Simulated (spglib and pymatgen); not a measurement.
## KLuO2: one structure

KLuO2: trigonal, a = 3.3475 Å, b = 3.3475 Å, c = 18.4832 Å, α = 90.00°, β = 90.00°, γ = 120.00°.

Problem. Give the spacings of the planes (103) and (-1 2 3) and the angle between them.

Solution. d(103) = 2.623 Å, d(-1 2 3) = 1.615 Å, angle between normals 83.6°; both lie in the zone [-3 -3 1].

Problem. Compute d for (322) and (230) and their interplanar angle.

Solution. d(322) = 0.663 Å, d(230) = 0.665 Å, angle between normals 13.8°; both lie in the zone [-6 4 5].

Problem. Compute d for (1 0 -1) and (2 2 -1) and their interplanar angle.

Solution. d(1 0 -1) = 2.864 Å, d(2 2 -1) = 0.836 Å, angle between normals 30.5°; both lie in the zone [2 -1 2].

The structure is the DFT-relaxed one (GGA, GGA+U or r2SCAN) of Materials Project entry mp-1178135. Analysis: spglib and pymatgen, 0.01 Å.
